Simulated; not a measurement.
Input (CCSD(T)/6-31G*):

Input for the program:
```yaml
crystal:
  periodic: [false, false, false]
  atoms:
    - {symbol: C, position_ang: [2.57584917, 0.08599120, -0.26287222]}
    - {symbol: C, position_ang: [1.25452401, 0.74798419, -0.38534816]}
    - {symbol: C, position_ang: [0.06742761, -0.18655414, -0.13070489]}
    - {symbol: C, position_ang: [-1.27206353, 0.52241310, -0.31579495]}
    - {symbol: C, position_ang: [-2.47308309, -0.40557879, -0.16867567]}
    - {symbol: O, position_ang: [0.16310535, -0.79884704, 1.15751809]}
    - {symbol: H, position_ang: [2.69683397, -0.76596817, 0.39045632]}
    - {symbol: H, position_ang: [3.45278281, 0.50938304, -0.73186918]}
    - {symbol: H, position_ang: [1.14575198, 1.20739824, -1.37375926]}
    - {symbol: H, position_ang: [1.17417493, 1.58900655, 0.32798337]}
    - {symbol: H, position_ang: [0.12654726, -1.02709307, -0.82794446]}
    - {symbol: H, position_ang: [-1.33613303, 1.33924337, 0.41368004]}
    - {symbol: H, position_ang: [-1.28268869, 0.99417315, -1.30303106]}
    - {symbol: H, position_ang: [-2.47031664, -0.89344270, 0.80606860]}
    - {symbol: H, position_ang: [-3.41044684, 0.14283004, -0.27531141]}
    - {symbol: H, position_ang: [-2.45541012, -1.18855513, -0.93040743]}
    - {symbol: H, position_ang: [0.13813667, -0.10173213, 1.82436504]}
basis:
  gaussian:
    orbitals: 6-31G*
magnetization: {spin_polarized: true, initial_magnetization: 1}
correlation: {method: ccsd_t, electrons: outside_noble_gas}
```

Output:

```
Functional definition: HF
integrals: 0.31 GiB planned
1202 factors; integrals over basis functions are off by at most 6.8e-4 eV
0.46 GiB of device memory are held for the factors and their scratch space
mean field: 0.50 GiB planned
mean field evaluation 1: about -7358.1104 eV, gradient 2.7e1 eV
mean field evaluation 2: about -7358.1112 eV, gradient 2.7e1 eV
mean field evaluation 4: about -7361.9940 eV, gradient 3.6e0 eV
mean field evaluation 8: about -7362.0808 eV, gradient 1.7e-1 eV
mean field evaluation 16: about -7362.0736 eV, gradient 9.0e-1 eV
mean field -7362.08137805 eV, -270.5515004452 hartree, gradient 2.4e-6 eV, S^2 0.762809; 0 other end points of the search recorded, 0 dependent functions left out
6 core orbitals not correlated
reference -7362.08137805 eV, -270.5515004452 hartree; 19, 18 occupied and 87, 88 virtual orbitals, 1202 factors
second order -22.04880650 eV of doubles, -0.00000000 eV of singles
coupled cluster: 2.45 GiB planned
cycle   1  -23.14144998 eV  change    -1.1e0 eV  update   9.9e-2
cycle   2  -23.76893205 eV  change   -6.3e-1 eV  update   3.0e-2
cycle   3  -23.89777927 eV  change   -1.3e-1 eV  update   1.3e-2
cycle   4  -23.90350032 eV  change   -5.7e-3 eV  update   4.1e-3
cycle   5  -23.90370498 eV  change   -2.0e-4 eV  update   1.8e-3
cycle   6  -23.90384308 eV  change   -1.4e-4 eV  update   6.9e-4
cycle   7  -23.90374556 eV  change    9.8e-5 eV  update   2.4e-4
cycle   8  -23.90374786 eV  change   -2.3e-6 eV  update   8.4e-5
cycle   9  -23.90375882 eV  change   -1.1e-5 eV  update   3.5e-5
perturbative correction -0.65272229 eV, -0.0239871019 hartree
Total energy: -7386.63785916 eV, -271.4539344813 hartree
```

It need not be the lowest isomer of its formula.
